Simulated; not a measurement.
Unnamed-code run on NiO (Fm-3m, 4 atoms in the cell): self-consistent single point

Method of the run: PBE (plane waves, PAW; the unnamed code).

Input as run:

Input for the unnamed code:
```yaml
# NiO
crystal:
  lattice:
    - [4.269452, 2.134726, 2.134726]
    - [2.134726, 4.269452, 2.134726]
    - [2.134726, 2.134726, 4.269452]
  atoms:
    - { symbol: Ni, position: [0.000000, 0.000000, 0.000000], spin: 2.0 }
    - { symbol: Ni, position: [0.500000, 0.500000, 0.500000], spin: -2.0 }
    - { symbol: O, position: [0.250000, 0.250000, 0.250000] }
    - { symbol: O, position: [0.750000, 0.750000, 0.750000] }
kpoints:
  mp_grid: { grid: [9, 9, 9] }
hamiltonian:
  xc: pbe
  pseudopotentials: { kind: paw }
magnetization:
  spin_polarized: true
scf:
  occupations: { method: fermi_dirac, width: 0.02 eV }
output:
  forces: true
  eigenvalues: true
  stress: true
```

Log, with long lists cut:

```
WARN basis.ecutwfc = 420 eV, the default
WARN dft: RAYON_NUM_THREADS=1 ignored (pool sized by the plan → 1); use --threads N
basis.fft_grid_basis auto: the FFT boxes are laid along the combinations [[1, 0, -1], [0, 1, -1], [0, 0, 1]] of the cell's own vectors, 3.019, 3.019 and 5.229 …
Pseudopotentials: kind: paw
Pseudopotential: Ni, paw, valence charge 18
Pseudopotential: O, paw, valence charge 6
Crystal: 4 atoms, lattice volume = 38.912 Å³
Basis set: ecut = 420 eV, 731 PW (Γ), FFT grids on a1−a3, a2−a3, a3, exchange–correlation on 48×48×72 points (8 copies of the dense FFT grid, shifted against one another)
Bands: 32, of which v1, the nominal top of the filled ones, is band 24 counted from 1 (23 counted from 0)
Symmetry: 12 space group operations
Space group: R-3m (ITA 166), of the structure as read, at distance tolerance 3.4e-5 Å
Magnetic group: BNS 166.102 (UNI 1332), of the structure as read, at distance tolerance 3.4e-5 Å
k-points: 85 of 729
Initial density: superposition of atomic densities (chi_scale 0.1, normalization cell, long waves kept (reshape's long-wave potential 0.00 eV rms))
Starting moments: Σ|m| = 4 μB on 2 of 4 sites
Starting magnetic order: antiferromagnet; a translation exchanges its spin sublattices: spin-degenerate at every k-point
Initial wavefunctions: pseudopotential atomic-orbital guess
Eigensolver: davidson
Functional: x = pbe(κ = 0.804, μ = 0.2195149727645171), c = pbe(β = 0.06672455060314922)
spin-down is spin-up translated by (0.5, 0.5, 0.5) …
SCF iter   1: F=—  HF=-12810.449996 eV  |F-HF|=—  |Δ(HF+E_count)|=         —  Δρ=1.65e-1 (↑1.65e-1 ↓1.65e-1)  dr2=1.85e1  dr2_m=3.70e0  M=0.000 μB ∫|m|=1.980 μB  β_m=0.30  ethr=3.10e-3  ⟨swp⟩=5.0  Hψ=9961  notcnv=0
Mixer restart at iter 1: flushing history
all-band conjugate gradients solve this SCF's bands
preconditioner: auto → Kerker (q_TF=auto, 2.825 Å⁻¹)
spin=Collinear: Kerker preconditioning applied to the charge; magnetization (m = ρ↑ − ρ↓) channel mixes plain (no charge-response kernel on spin).
SCF iter   2: F=—  HF=-12811.070491 eV  |F-HF|=—  |Δ(HF+E_count)|=   6.20e-1  Δρ=5.69e-2 (↑5.69e-2 ↓5.69e-2)  dr2=1.43e0  dr2_m=5.19e-1  M=0.000 μB ∫|m|=2.784 μB  β_m=0.35  ethr=3.10e-3  ⟨swp⟩=3.0  Hψ=6330  notcnv=0  defer=214
preconditioner: auto → none
SCF iter   3: F=—  HF=-12811.556707 eV  |F-HF|=—  |Δ(HF+E_count)|=   4.86e-1  Δρ=3.16e-2 (↑3.16e-2 ↓3.16e-2)  dr2=4.15e-1  dr2_m=1.56e-1  M=0.000 μB ∫|m|=2.887 μB  β_m=0.55  ethr=2.97e-3  ⟨swp⟩=2.0  Hψ=3808  notcnv=0  defer=271
SCF iter   4: F=—  HF=-12811.823521 eV  |F-HF|=—  |Δ(HF+E_count)|=   2.67e-1  Δρ=1.35e-2 (↑1.35e-2 ↓1.35e-2)  dr2=1.05e-1  dr2_m=3.05e-2  M=0.000 μB ∫|m|=3.091 μB  β_m=0.58  ethr=8.64e-4  ⟨swp⟩=2.7  Hψ=4091  notcnv=0  defer=271
SCF iter   5: F=—  HF=-12811.824071 eV  |F-HF|=—  |Δ(HF+E_count)|=   5.50e-4  Δρ=7.79e-3 (↑7.79e-3 ↓7.79e-3)  dr2=3.06e-2  dr2_m=9.25e-3  M=0.000 μB ∫|m|=3.083 μB  β_m=0.67  ethr=2.18e-4  ⟨swp⟩=2.0  Hψ=3794  notcnv=0  defer=291
SCF iter   6: F=—  HF=-12811.816833 eV  |F-HF|=—  |Δ(HF+E_count)|=   7.24e-3  Δρ=1.75e-3 (↑1.75e-3 ↓1.75e-3)  dr2=1.66e-3  dr2_m=2.61e-4  M=0.000 μB ∫|m|=3.075 μB  β_m=0.67  ethr=6.38e-5  ⟨swp⟩=2.8  Hψ=4293  notcnv=0  defer=291
SCF iter   7: F=—  HF=-12811.816919 eV  |F-HF|=—  |Δ(HF+E_count)|=   8.60e-5  Δρ=2.66e-4 (↑2.66e-4 ↓2.66e-4)  dr2=3.69e-5  dr2_m=4.79e-6  M=0.000 μB ∫|m|=3.083 μB  β_m=0.76  ethr=3.46e-6  ⟨swp⟩=2.6  Hψ=4912  notcnv=0  defer=291
SCF iter   8: F=—  HF=-12811.817032 eV  |F-HF|=—  |Δ(HF+E_count)|=   1.13e-4  Δρ=1.74e-4 (↑1.74e-4 ↓1.74e-4)  dr2=1.21e-6  dr2_m=1.01e-5  M=0.000 μB ∫|m|=3.081 μB  β_m=0.86  ethr=7.68e-8  ⟨swp⟩=2.0  Hψ=3968  notcnv=0  defer=291
SCF iter   9: F=—  HF=-12811.817030 eV  |F-HF|=—  |Δ(HF+E_count)|=   2.89e-6  Δρ=6.80e-5 (↑6.80e-5 ↓6.80e-5)  dr2=7.05e-7  dr2_m=1.47e-6  M=0.000 μB ∫|m|=3.082 μB  β_m=0.93  ethr=2.53e-9  ⟨swp⟩=2.0  Hψ=4728  notcnv=0  defer=291
SCF iter  10: F=—  HF=-12811.817029 eV  |F-HF|=—  |Δ(HF+E_count)|=   9.10e-8  Δρ=6.60e-6 (↑6.60e-6 ↓6.60e-6)  dr2=2.54e-8  dr2_m=8.87e-9  M=0.000 μB ∫|m|=3.082 μB  β_m=0.97  ethr=1.47e-9  ⟨swp⟩=2.0  Hψ=3631  notcnv=0  defer=291
SCF iter  11: F=-12811.817029 eV  HF=-12811.817029 eV  |F-HF|=7.80e-10  |Δ(HF+E_count)|=   1.33e-9  Δρ=1.09e-6 (↑1.09e-6 ↓1.09e-6)  dr2=9.52e-10  dr2_m=1.36e-10  M=0.000 μB ∫|m|=3.082 μB  ethr=5.29e-11  ⟨swp⟩=7.7  Hψ=11507  notcnv=0
SCF 1 converged in 11 iterations: F = -12811.817029 eV  dr2 = 9.52e-10
SCF converged after 11 iterations
Magnetization: 0.0000 μB (24.0000 up, 24.0000 down)
Absolute magnetization: 3.0807 μB (∫|ρ↑−ρ↓|, with the PAW one-centre terms)
Spin contamination: 1.5650 ħ² per cell (⟨S²⟩ above its minimum at these occupations)
Per-site moments (μB) at R_I (Å): [(1.398464693586055, 0.8805744749999999), (-1.3984646935860552, 0.880574475), (3.469951651247943e-17, 0.880574475), (-2.659607400276827e-17, 0.8805744749999999)]
Free energy (F): -12811.817029 eV
Harris-Foulkes:  -12811.817029 eV  (|F-HF|=7.80e-10)
Internal energy: -12811.817029 eV  (E = F + TS)
E sigma→0 (E₀):  -12811.817029 eV
Fermi energy:    13.017501 eV
--- Per-component energies (eV) ---
  E_band       = -708.856772
  E_kinetic    = 899.684837
  E_local      = -8222.674153  (includes V_loc(G=0)·N_el)
  E_nonlocal   = 1385.240400
  E_hartree    = 3381.966242
  E_xc         = -310.553913
  E_vxc        = -398.203080  (∫ρ·V_xc dr)
  E_paw        = -3584.772285  (= ΣΔE_a)
  E_vpaw       = -1136.845507  (= ΣTr[D̂ρ^β])
  E_aug_tail   = 0.005478  (compensation charges beyond the density's cutoff)
  E_ewald      = -6360.713636
  E_smearing   = -0.000000  (= −TS)
  E_closure    = -0.000000  (closes the sum)
  Σ components = -12811.817029   (vs F -12811.817029, Δ=0.00e0)
--- Forces (eV/Å), atoms counted from 1 ---
  atom   1  Ni     0.00000000     0.00000000    -0.00000000
   [... zero for the other atoms too ...]
  max |Σ_I F_I| component: 1.77e-28 eV/Å
--- Stress (GPa, compression-positive) ---
       -9.335189      -0.200136      -0.200136
       -0.200136      -9.335189      -0.200136
       -0.200136      -0.200136      -9.335189
  P = ⅓ Tr σ = -9.3352 GPa (-93.352 kbar)
  The stress holds the Pulay correction. Without it, at fixed plane waves, as pw.x and ABINIT print it: P = -10.0255 GPa
--- Band table (eV; the first three rows and the last of 170) ---
  k-point 0 ↑: bands = ["-91.1690", "-89.3596", "-51.5659", "-51.5459", "-51.5459", "-49.7969", "-49.7840", "-49.7840", "-6.5523", "-5.3316", "5.5829", "8.0003", "8.0003", "10.5026", "10.5026", "10.5076", "10.8201", "10.8201", "10.9314", "11.1431", [...]
  k-point 1 ↑: bands = ["-91.1689", "-89.3594", "-51.5656", "-51.5479", "-51.5464", "-49.7967", "-49.7862", "-49.7846", "-6.4384", "-5.3118", "5.7876", "7.9368", "8.0319", "9.3747", "10.0031", "10.0179", "10.8727", "11.1511", "11.1530", "11.2562", [...]
  k-point 2 ↑: bands = ["-91.1686", "-89.3590", "-51.5650", "-51.5528", "-51.5477", "-49.7960", "-49.7918", "-49.7860", "-6.1336", "-5.2605", "6.3175", "7.6950", "8.0180", "8.1043", "9.2822", "9.4674", "10.8197", "11.2612", "11.3192", "11.5656", [...]
  k-point 84 ↓: bands = ["-91.1689", "-89.3594", "-51.5656", "-51.5479", "-51.5464", "-49.7967", "-49.7862", "-49.7846", "-5.9501", "-5.8811", "7.2096", "7.4213", "8.3745", "8.6833", "9.0303", "9.2555", "10.8347", "11.0011", "11.4523", "11.6883", [...]
```

The run converged in 11 iterations.

The starting cell has typed, rounded lattice constants, without a prior relaxation at this level. Its lattice was rescaled by a random factor within 2.5 % of one. The magnetic order is the one reached from the typed start; others were not searched systematically. With a pressure of about -9 GPa the cell is away from its equilibrium volume at this level. The unnamed code's pressure includes its estimate of the finite-basis (Pulay) stress. Without the estimate this run gives -10.03 GPa.
